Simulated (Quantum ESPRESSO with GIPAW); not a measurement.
# K2LiScF6: NMR parameters from first principles, part 2 of 2

Aim: the magnetic shielding of every site in K2LiScF6.

Quantum ESPRESSO with GIPAW; PBEsol.

So far. Step 3 (GIPAW: job nmr): Sc, K and Li sit on cubic site symmetry, where the tensor must be isotropic. An axis of order three or more runs through F, so two principal values coincide and the skew is ±1. In this run the largest span is that of F (site symmetry 4mm), with principal values 102.4, 102.4 and 330.9 ppm.

## Step 4: NMR parameters by site

A shielding is counted from the bare nucleus and a shift from a reference compound, with the opposite sign. Here the reference is a mean over several measured solids, with the slope held at one.

Shifts follow from reference lines fitted to measured solids with this functional and these files. 7Li: δ = (87.45 − σ), zero at aqueous Li+, fitted to 8 measured values, from Li2CO3, Li2O, Li2S, Li2Si2O5, LiBr, LiCl, LiF and LiPF6, with a scatter of 0.96 ppm r.m.s., with σ taken with the shape term of a sphere (7.3 ppm here). Kinds of site that fitted badly were split off after the misses were seen, so the scatter is that of the points kept.

Covalently bonded atoms count as neighbours within 1.18 times the sum of their radii. Otherwise a cation's neighbours lie within 1.2 times its shortest bond (1.3 for large cations, each anion's radius taken off where they differ), and an anion's are the cations that count it.

```tsv
site	atom no.	atoms in cell	surroundings	bonds (Å)	δ_iso (ppm)
Sc	1	1	ScF6	2.021	-
K	2	2	KF12	2.931	-
F	4	6	bound to ScLiK4	2.02 to 2.93	-
Li	10	1	LiF6	2.124	-3.26
```

Simulated spectrum: 19F MAS at 60 kHz, 11.7 T (468.9 MHz), lines broadened by 2 ppm; the axis counts ppm from the isotropic position of F, as −Δσ; rigid lattice, with dipolar and J couplings left out. Its lines over 1.5 % of the strongest:

```tsv
offset (ppm)	area
128.0	0.12
0.0	1.00
-128.0	0.08
-255.9	0.02
```

Spinning sidebands lie 128.0 ppm apart.

## Step 5: Other settings and structures

Each row names what was changed: another mesh tests the sampling of the zone; GIPAW's default projectors test the reconstruction.

Changes of σ_iso (ppm) against the run above (PBEsol, cutoffs 60 and 410 Ry, mesh 3×3×3, 16 min). Times are CPU times of pw.x and gipaw.x together, on 4 MPI ranks of Arm Neoverse V2, shared host; on a shared host they are rough.

```tsv
run	CPU time	f-sum miss	Sc	K	F	Li
mesh 4×4×4	32 min	0.017	+0.1	+0.2	+0.2	+0.01
GIPAW's own projectors	17 min	0.019	+11.9	-0.2	-0.6	+0.01
```

The largest move is +11.9 ppm, on Sc, from GIPAW's own projectors.

## Step 6: What goes wrong with a poor setting

One more run, with a slip of the kind that is easily made.

The input, scf.in:

```
&control
  calculation = 'scf'
  prefix = 'x'
  outdir = './tmp/'
  pseudo_dir = './'
/
&system
  ibrav = 0
  nat = 10
  ntyp = 4
  ecutwfc = 60
  ecutrho = 410
  nbnd = 37
/
&electrons
  conv_thr = 1.0d-04
  mixing_beta = 0.7
  electron_maxstep = 100
/
ATOMIC_SPECIES
  Sc 44.956 Sc.pbesol-spn-kjpaw_psl.1.0.0-gipaw.UPF
  K 39.098 K.pbesol-spn-kjpaw_psl.1.0.0-gipaw.UPF
  F 18.998 F.pbesol-n-kjpaw_psl.1.0.0-gipaw.UPF
  Li 6.940 Li.pbesol-sl-kjpaw_psl.1.0.0-gipaw.UPF
CELL_PARAMETERS angstrom
  0.00000000 4.14480400 4.14480400
  4.14480400 0.00000000 4.14480400
  4.14480400 4.14480400 0.00000000
ATOMIC_POSITIONS crystal
  Sc 0.00000000 -0.00000000 0.00000000
  K 0.75000000 0.75000000 0.75000000
  K 0.25000000 0.25000000 0.25000000
  F 0.75618428 0.24381572 0.24381572
  F 0.75618428 0.24381572 0.75618428
  F 0.24381572 0.75618428 0.24381572
  F 0.75618428 0.75618428 0.24381572
  F 0.24381572 0.75618428 0.75618428
  F 0.24381572 0.24381572 0.75618428
  Li 0.50000000 0.50000000 0.50000000
K_POINTS automatic
  3 3 3 0 0 0
```

Run with:

```
$ mpirun -np 4 pw.x -nk 4 -in scf.in > scf.out
```

This SCF reached its threshold; then the response:

The input, nmr.in:

```
&inputgipaw
  job = 'nmr'
  prefix = 'x'
  tmp_dir = './tmp/'
  restart_mode = 'from_scratch'
  verbosity = 'low'
  q_gipaw = 0.01
  spline_ps = .true.
  conv_threshold = 1.0d-11
  use_nmr_macroscopic_shape = .false.
  pawproj(1) = .true.
  pawproj(2) = .true.
  pawproj(3) = .true.
  pawproj(4) = .true.
/
```

Run with:

```
$ mpirun -np 4 gipaw.x -in nmr.in > nmr.out
```

The log of the run:

```text
[banner, memory and clock lines left out]
[a note of our patched build left out]

     Parallelizing q-star over 1 images

     IMPORTANT: XC functional enforced from input :
     Exchange-correlation= PBESOL
                           (   1   4  10   8   0   0   0)
     Any further DFT definition will be discarded
     Please, verify this is what you really want

     Check: negative core charge=   -0.000004
[...]
projs nearly linearly dependent: l=0  n1,n2= 1, 2  s=  0.99583929
[...]
alpha_pv=     91.0906 eV

     spline_ps is .false., expect some extrapolation errors

     q-space interpolation up to    72.00 Rydberg

     GIPAW job: nmr
     NMR macroscopic correction: no
[...]
Computing the magnetic susceptibility     isolve=0    ethr=  0.1000E-10
     Starting from scratch
     k-point #    1 of     4      pool #  1    cpu time:       1.6
[...]
End of magnetic susceptibility calculation

     f-sum rule (1st term):
           -66.7724          0.0000          0.0000
[...]
Sc      1    anisotropy:      0.00    eta:    0.0000
[...]
Atom  2  K   pos: (  1.060660  1.060660  1.060660)  Total sigma:        1211.27
[...]
K       2    anisotropy:     -0.00    eta:    0.0000
[...]
Atom  3  K   pos: (  0.353553  0.353553  0.353553)  Total sigma:        1211.27
[...]
Atom  4  F   pos: (  0.344807  0.707107  0.707107)  Total sigma:         177.51
[...]
F       4    anisotropy:    229.27    eta:    0.0000
[...]
Atom  5  F   pos: (  0.707107  1.069406  0.707107)  Total sigma:         177.51
[...]
Atom  6  F   pos: (  0.707107  0.344807  0.707107)  Total sigma:         177.51
[...]
Atom  7  F   pos: (  0.707107  0.707107  1.069406)  Total sigma:         177.51
[...]
Atom  8  F   pos: (  1.069406  0.707107  0.707107)  Total sigma:         177.51
[...]
Atom  9  F   pos: (  0.707107  0.707107  0.344807)  Total sigma:         177.51
[...]
Atom 10  Li  pos: (  0.707107  0.707107  0.707107)  Total sigma:          83.38
[...]
Li     10    anisotropy:      0.00    eta:    0.0000
[...]
```

Elapsed: 3.8 min, on 4 MPI ranks of Arm Neoverse V2, shared host; peak memory 0.66 GiB; 15 min of CPU time.

The run ends without an error, but the fault (a loose SCF threshold) moves σ_iso of F by -1.0 ppm (both without the shape term); the f-sum rule is missed by 0.021 electrons. Its numbers are not to be used. Errors of the ground-state wavefunctions pass into the induced current.

## Step 7: Outcome

```yaml
7li_shift: -3.26 ppm
19f_shielding_without_shape_term: 178.5 ppm
45sc_shielding_without_shape_term: 739 ppm
39k_shielding_without_shape_term: 1211.1 ppm
```

What this shows: 7Li has one site (LiF6), with isotropic shift -3.26 ppm. Going to mesh 4×4×4 changes no isotropic shielding by more than 0.22 ppm, so the main run is converged in that respect. A higher cutoff was not carried through on these files. Semilocal functionals place the empty 3d states of Sc too low, which is known to deshield neighbouring F too much. This build of gipaw.x prints that it is not audited and that its numbers are no references by themselves. It also reports spline_ps as false although the input sets it; why was not traced.

[Banner, clock, file and message-heading lines were taken out of the pw.x and gipaw.x logs.]

[Logs are printed without paths, hosts, clocks, repeated set-up lines and the standing remarks that a program may print on its own settings, such as how far it seeks lower states.]

[Hosts, paths, dates, database ids (printed as entryN), source tags and the programs' standing remarks are cut or masked in the printed files.]

[Where no reference line passes its bar on scatter, no shift is given, so a measured shift of this compound may stand uncompared.]

[This study's Quantum ESPRESSO runs used a patched development version (8.0dev).]
